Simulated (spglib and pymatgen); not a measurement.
```
Ba3(Ge4Rh)4
1.0
   -3.31750     3.31750    11.19308
    3.31750    -3.31750    11.19308
    3.31750     3.31750   -11.19308
Ba Ge Rh
3 16 4
Cartesian
  0.00000   3.31750   5.59654
  3.31750   0.00000   5.59654
  0.00000   0.00000   0.00000
  1.61456   1.61456  -2.88961
  1.70294   1.70294  14.08269
  5.02043   1.61456  -2.88961
  1.61456   5.02043   2.88961
  1.70294   1.70294   8.30348
  1.61456   1.61456   2.88961
  1.61456   5.02043  -2.88961
  5.02043   1.61456   2.88961
  3.31750   1.50568   0.00000
  0.00000   1.81182  11.19308
  1.81182   0.00000  11.19308
  1.50568   3.31750   0.00000
  0.00000   0.00000  17.98505
  0.00000   0.00000   4.40112
  0.00000   0.00000  15.43325
  0.00000   0.00000   6.95292
  0.00000   3.31750   9.20519
  3.31750   0.00000   1.98789
  3.31750   0.00000   9.20519
  0.00000   3.31750   1.98789
```

### Question
Compute the reciprocal basis b1, b2, b3 (a_i·b_j = 2π δ_ij).

### Answer
rows in 1/Å:
```
0.0000  0.9470  0.2807
0.9470  0.0000  0.2807
0.9470  0.9470  0.0000
```

Zone volume 0.5034 Å⁻³.

### Question
How many irreducible k-points remain of a Γ-centred 7×7×7 mesh, with time reversal?

### Answer
40 of 343.

Coordinates from mp-1192163 of the Materials Project (computed, not measured). Analysis: spglib and pymatgen, 0.01 Å.
